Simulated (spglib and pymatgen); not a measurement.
**CaSi in Cmcm**

Space group Cmcm (No. 63); a = 4.555 Å, b = 10.691 Å, c = 3.905 Å, α = 90.00°, β = 90.00°, γ = 90.00°

```csv
atom,site,symmetry,x,y,z
Ca,4c,m2m,0.0000,0.1385,0.7500
Si,4c,m2m,0.0000,0.5685,0.2500
```

All Si atoms are moved by 0.15 Å along [100], the rest is kept.

### Question
Which space group has the crystal after this change?

### Answer
Orthorhombic, point group mm2 (order 4, from 8), Pearson symbol oS8. Sites in one of the equivalent settings:

Space group Ama2 (No. 40); a = 3.905 Å, b = 10.691 Å, c = 4.555 Å, α = β = γ = 90.00°

```csv
atom,site,symmetry,x,y,z
Ca,4b,m..,0.2500,0.1385,0.0000
Si,4b,m..,0.2500,0.4315,0.0329
```

Coordinates from mp-1563 of the Materials Project (computed, not measured). By spglib and pymatgen, symprec 0.01 Å.
